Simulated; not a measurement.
# Refining one setting for a (001) slab of Sn (cut from a parent of space group no. 227; 4 atoms in the cell)

```
Sn
1.0
    4.63313     0.00000     0.00000
   -4.63313     4.63313     0.00000
    0.00000     0.00000    16.92750
Sn
4
Direct
  0.00000   0.00000   0.45148
  0.50000   0.00000   0.35445
  0.00000   0.50000   0.64555
  0.50000   0.50000   0.54852
```

Computed with PBE, PAW files (plane waves).

The starting cell comes from a database of computed structures (which also holds hypothetical and non-ambient phases and stackings), without a prior relaxation at this level. The slab is cut from that crystal, and its faces are unrelaxed. Its lattice was rescaled in the plane by a random factor within 2.5 % of one.

Held fixed: kpoints.mp_grid.grid = 10 10 1; hamiltonian.xc = pbe; hamiltonian.pseudopotentials = {kind: paw} (the program's default PAW files); scf.occupations.method = cold; scf.occupations.width = 0.2 eV.

ΔF is the free energy per atom less that of the last row (840 eV).

```tsv
basis.ecutwfc	ΔF (meV/atom)	largest force (eV/Å)	plane waves
170 eV	12169.7	0.404	1791
210 eV	2207.6	0.283	2569
250 eV	343.8	0.306	3239
295 eV	?	0.298	4247
335 eV	?	0.301	5051
380 eV	0.69	0.300	6181
420 eV	0.38	0.300	7129
485 eV	0.14	0.300	8897
545 eV	0.09	0.300	10545
630 eV	0.03	0.300	13121
735 eV	0.01	0.300	16551
840 eV	0.00	0.300	20109
```

Problem. Fill in the missing entries.

Solution. 
- 295 eV, ΔF (meV/atom): 28.8
- 335 eV, ΔF (meV/atom): 2.5

Keys are those of the program.
